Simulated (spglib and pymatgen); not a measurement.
This cell was written in a non-standard basis with a shifted origin.

```
CELL_PARAMETERS angstrom
     -5.50919    -5.50919     0.00000
     11.01838    11.01838    11.01838
      5.50919    11.01838     5.50919
ATOMIC_POSITIONS crystal
  Be 0.95619 0.23092 0.01001
  Be 0.45619 0.90842 0.51001
  Be 0.45619 0.40842 0.51001
  Be 0.66619 0.58592 0.01001
  Be 0.95619 0.40842 0.51001
  Be 0.45619 0.40842 0.01001
  Be 0.66619 0.23092 0.72001
  Be 0.95619 0.90842 0.51001
  Be 0.45619 0.90842 0.01001
  Be 0.95619 0.58592 0.01001
  Be 0.95619 0.90842 0.01001
  Be 0.95619 0.94092 0.30001
  Be 0.24619 0.23092 0.01001
  Be 0.24619 0.58592 0.30001
  Be 0.95619 0.87592 0.72001
  Ni 0.45903 0.03271 0.51285
  Ni 0.95619 0.78413 0.01001
  Ni 0.45903 0.78413 0.01001
  Ni 0.95619 0.28129 0.51285
  Ni 0.95619 0.53555 0.50717
  Ni 0.45335 0.03271 0.01001
  Ni 0.95619 0.03271 0.01001
  Ni 0.45335 0.78413 0.50717
  Zr 0.95619 0.19590 0.43505
  Zr 0.95619 0.62094 0.58497
  Zr 0.53115 0.19590 0.01001
  Zr 0.53115 0.62094 0.58497
  Zr 0.38123 0.62094 0.01001
  Zr 0.38123 0.19590 0.43505
```

Problem. Find the space group, the conventional cell and the occupied Wyckoff positions.

Solution. Cubic, point group m-3m, Pearson symbol cF116; the primitive cell holds 29 atoms. Sites, in one of the equivalent choices of origin:

Space group Fm-3m (No. 225); a = b = c = 11.018 Å, α = β = γ = 90.00°

```json
[
 {"atom": "Zr", "site": "24e", "symmetry": "4m.m", "x": "0.0000", "y": "0.0000", "z": "0.2125"},
 {"atom": "Be", "site": "32f", "symmetry": ".3m", "x": "0.1775", "y": "0.1775", "z": "0.1775"},
 {"atom": "Be", "site": "24d", "symmetry": "m.mm", "x": "0.0000", "y": "0.2500", "z": "0.2500"},
 {"atom": "Be", "site": "4b", "symmetry": "m-3m", "x": "0.5000", "y": "0.5000", "z": "0.5000"},
 {"atom": "Ni", "site": "32f", "symmetry": ".3m", "x": "0.3757", "y": "0.3757", "z": "0.3757"}
]
```

Coordinates from mp-1207425 of the Materials Project (computed, not measured). (spglib and pymatgen; tolerance 0.01 Å.)
